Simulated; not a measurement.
This concerns the energy of configuration A over configuration B. The value is E(A) − E(B).

Cell A: a slab of TiN (rock salt, Fm-3m) cut along (100), 41 atoms, square cell of 6.01 Å (36.1 Å²), symmetry Cm, 10.7 Å thick under 16 Å of vacuum, in-plane vectors held at the crystal's; planes from bottom to top: Ti4N4 × 4 | Ti3N3O | Ti | N, its two faces unlike (dipole correction applied); added, foreign or displaced atoms, above the top plane and within the planes: N bound to 1 Ti at 1.65 Å; O bound to 5 Ti at 2.12–2.23 Å; partly filled levels (a metallic host or states in the gap) with PBE; spin state with PBE: run without spin, k-point mesh 4×4×1.
```yaml
crystal:
  lattice:
    - [6.00621, 0.00000, 0.00000]
    - [0.00000, 6.00621, 0.00000]
    - [0.00000, 0.00000, 26.34932]
  atoms:
    - { symbol: Ti, position: [0.99975, 0.99975, 0.30734] }
    - { symbol: N, position: [0.24965, 0.24965, 0.30113] }
    - { symbol: Ti, position: [0.99977, 0.49970, 0.30751] }
    - { symbol: N, position: [0.24956, 0.74949, 0.30067] }
    - { symbol: Ti, position: [0.49970, 0.99977, 0.30751] }
    - { symbol: N, position: [0.74949, 0.24956, 0.30067] }
    - { symbol: Ti, position: [0.49964, 0.49964, 0.30768] }
    - { symbol: N, position: [0.74970, 0.74970, 0.30111] }
    - { symbol: Ti, position: [0.25058, 0.25058, 0.38407] }
    - { symbol: N, position: [0.99957, 0.99957, 0.38193] }
    - { symbol: Ti, position: [0.25054, 0.74863, 0.38349] }
    - { symbol: N, position: [0.99941, 0.49983, 0.38367] }
    - { symbol: Ti, position: [0.74863, 0.25054, 0.38349] }
    - { symbol: N, position: [0.49983, 0.99941, 0.38367] }
    - { symbol: Ti, position: [0.74862, 0.74862, 0.38374] }
    - { symbol: N, position: [0.49964, 0.49964, 0.38343] }
    - { symbol: Ti, position: [0.99971, 0.99971, 0.46126] }
    - { symbol: N, position: [0.24933, 0.24933, 0.46431] }
    - { symbol: Ti, position: [0.99879, 0.50073, 0.46502] }
    - { symbol: N, position: [0.24993, 0.74950, 0.46440] }
    - { symbol: Ti, position: [0.50073, 0.99879, 0.46502] }
    - { symbol: N, position: [0.74950, 0.24993, 0.46440] }
    - { symbol: Ti, position: [0.50003, 0.50003, 0.46330] }
    - { symbol: N, position: [0.74970, 0.74970, 0.46398] }
    - { symbol: Ti, position: [0.24185, 0.24185, 0.54301] }
    - { symbol: N, position: [0.00102, 0.00102, 0.54242] }
    - { symbol: Ti, position: [0.24101, 0.75802, 0.54534] }
    - { symbol: N, position: [0.00000, 0.49959, 0.54514] }
    - { symbol: Ti, position: [0.75802, 0.24101, 0.54534] }
    - { symbol: N, position: [0.49959, 0.00000, 0.54514] }
    - { symbol: Ti, position: [0.75743, 0.75743, 0.54468] }
    - { symbol: N, position: [0.49953, 0.49953, 0.54559] }
    - { symbol: Ti, position: [0.00103, 0.00103, 0.64570] }
    - { symbol: N, position: [0.01058, 0.01058, 0.70809] }
    - { symbol: Ti, position: [0.98804, 0.50816, 0.62141] }
    - { symbol: N, position: [0.25737, 0.74228, 0.62579] }
    - { symbol: Ti, position: [0.50816, 0.98804, 0.62141] }
    - { symbol: N, position: [0.74228, 0.25737, 0.62579] }
    - { symbol: Ti, position: [0.50351, 0.50351, 0.62048] }
    - { symbol: N, position: [0.74472, 0.74472, 0.62642] }
    - { symbol: O, position: [0.25405, 0.25405, 0.62365] }
```

Cell B: a slab of TiN (rock salt, Fm-3m) cut along (100), 41 atoms, square cell of 6.01 Å (36.1 Å²), symmetry P4mm, 10.7 Å thick under 16 Å of vacuum, in-plane vectors held at the crystal's; planes from bottom to top: Ti4N4 × 4 | Ti3N4 | Ti | O, its two faces unlike (dipole correction applied); added, foreign or displaced atoms, above the top plane: TiO bound through Ti to 5 N at 2.21–2.69 Å; partly filled levels (a metallic host or states in the gap) with PBE; spin state with PBE: run without spin, k-point mesh 4×4×1.
```xyz
41
Lattice="6.0062 0.0000 0.0000 0.0000 6.0062 0.0000 0.0000 0.0000 26.3493" Properties=species:S:1:pos:R:3 pbc="T T T"
Ti     0.0000     0.0000     8.0986
N      1.5016     1.5016     7.9267
Ti     0.0000     3.0031     8.1017
N      1.5016     4.5046     7.9267
Ti     3.0031     0.0000     8.1017
N      4.5046     1.5016     7.9267
Ti     3.0031     3.0031     8.1048
N      4.5046     4.5046     7.9267
Ti     1.5062     1.5062    10.1062
N      0.0000     0.0000    10.0672
Ti     1.5062     4.5000    10.1062
N      0.0000     3.0031    10.1104
Ti     4.5000     1.5062    10.1062
N      3.0031     0.0000    10.1104
Ti     4.5000     4.5000    10.1062
N      3.0031     3.0031    10.1016
Ti     0.0000     0.0000    12.1637
N      1.5007     1.5007    12.2311
Ti     0.0000     3.0031    12.2460
N      1.5007     4.5055    12.2311
Ti     3.0031     0.0000    12.2460
N      4.5055     1.5007    12.2311
Ti     3.0031     3.0031    12.2095
N      4.5055     4.5055    12.2311
Ti     1.4593     1.4593    14.3591
N      0.0000     0.0000    14.3157
Ti     1.4593     4.5469    14.3591
N      0.0000     3.0031    14.3516
Ti     4.5469     1.4593    14.3591
N      3.0031     0.0000    14.3516
Ti     4.5469     4.5469    14.3591
N      3.0031     3.0031    14.3857
Ti     0.0000     0.0000    17.0060
N      1.5209     1.5209    16.4886
Ti     0.0000     3.0031    16.3559
N      1.5209     4.4853    16.4886
Ti     3.0031     0.0000    16.3559
N      4.4853     1.5209    16.4886
Ti     3.0031     3.0031    16.3606
N      4.4853     4.4853    16.4886
O      0.0000     0.0000    18.6393
```

Plane-wave PAW calculations with the program, its default PAW set, cutoff 420 eV, 500 eV for r2SCAN. The structures are at rest with PBE, within the held lattices; other levels are single points on them. Neutral cells; Fermi-Dirac smearing of at most 0.05 eV in the solids, energies taken to zero width. The lattices are those relaxed with PBE, so at other levels the solids can be strained, which adds to the spread. Larger cells are relaxed from a start prepared with the learned potential CHGNet, on a coarser mesh till forces fall under 0.03 eV/Å, which some starts already meet. A dispersion term (D3(BJ), or D4 for r2SCAN) was computed beside these levels and is taken off wherever the name lacks it. Static lattices, no vibrational contributions. Cells are local rest points, mostly with their start's symmetry. Values are for these cell sizes. Cell A has symmetry Cm and got no random move, so less symmetric positions, which may lie lower, weren't tried. Cell B has symmetry P4mm and got no random move, so less symmetric positions, which may lie lower, weren't tried.

Problem. What is the computed value (r2SCAN)?

Solution. 2.97 eV for A less B, so B lies lower.

Problem. What do the other levels give, and how wide is the spread?

Solution. 
```json
[
 {"Method": "PBE", "value (eV)": "2.92", "less r2SCAN": "-0.05"}
]
```

The levels span 0.05 eV, from PBE (2.92) to r2SCAN (2.97).
